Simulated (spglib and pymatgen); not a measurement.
Film: EuSbAu, P6₃/mmc (No. 194), a = b = 4.6955 Å, c = 8.4890 Å, α = β = 90.00°, γ = 120.00°.

Substrate: GaAs, F-43m (No. 216), a = b = c = 5.7502 Å, α = β = γ = 90.00°; face (001).

How well do low-index faces of EuSbAu match GaAs (001)? Give a small common cell within about 3 % in length and 1 % in angle.

One answer among several that fit: lattice matching after Zur and McGill, cells up to 250 Å², about 3 % in length and 1 % in angle, strain as put on the film; geometry alone, chemistry at the interface ignored.

| film face | film meshes | substrate meshes | area (Å²) | side 1 (Å) | side 2 (Å) | angle (°) | strain 1 (%) | strain 2 (%) |
|---|---|---|---|---|---|---|---|---|
| (001) | 7 | 8 | 132.3 | 8.13 | 16.76 | 76.0 | -0.0 | -1.0 |
| (100) | 6 | 15 | 248.0 | 16.76 | 16.76 | 61.9 | +1.9 | +1.9 |
| (110) | none | – | – | – | – | – | – | – |
| (101) | none | – | – | – | – | – | – | – |

GaAs: The structure is the DFT-relaxed one (GGA, GGA+U or r2SCAN) of Materials Project entry mp-2534.

The structure is the DFT-relaxed one (GGA, GGA+U or r2SCAN) of Materials Project entry mp-22475. (spglib and pymatgen; tolerance 0.01 Å.)
